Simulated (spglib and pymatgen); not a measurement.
```cif
data_I24La24Pt8
_chemical_formula_sum 'La24 Pt8 I24'
_space_group_name_H-M_alt 'I4132'
_space_group_IT_number 214
_space_group_name_Hall 'I 4bd 2c 3'
_cell_length_a 12.75381
_cell_length_b 12.75381
_cell_length_c 12.75381
_cell_angle_alpha 90.000
_cell_angle_beta 90.000
_cell_angle_gamma 90.000
loop_
_atom_site_label
_atom_site_type_symbol
_atom_site_symmetry_multiplicity
_atom_site_Wyckoff_symbol
_atom_site_fract_x
_atom_site_fract_y
_atom_site_fract_z
_atom_site_occupancy
La1 La 24 g 0.10608 0.35608 0.12500 1
Pt1 Pt 8 a 0.12500 0.12500 0.12500 1
I1 I 24 h 0.11629 0.13371 0.62500 1
```

### Question
Decompose the zone-centre vibrations into irreducible representations and say which are IR or Raman active.

### Answer
Point group 432, 28 atoms in the primitive cell, 84 modes. Γ = 2A1 + 5A2 + 7E + 12T1 + 9T2. Acoustic: T1. IR active: 11T1. Raman active: 2A1 + 7E + 9T2. Silent: 5A2. (Labels as in phonopy's character tables, standard setting.)

The structure is the DFT-relaxed one (GGA, GGA+U or r2SCAN) of Materials Project entry mp-1211495. (spglib and pymatgen; tolerance 0.01 Å.)
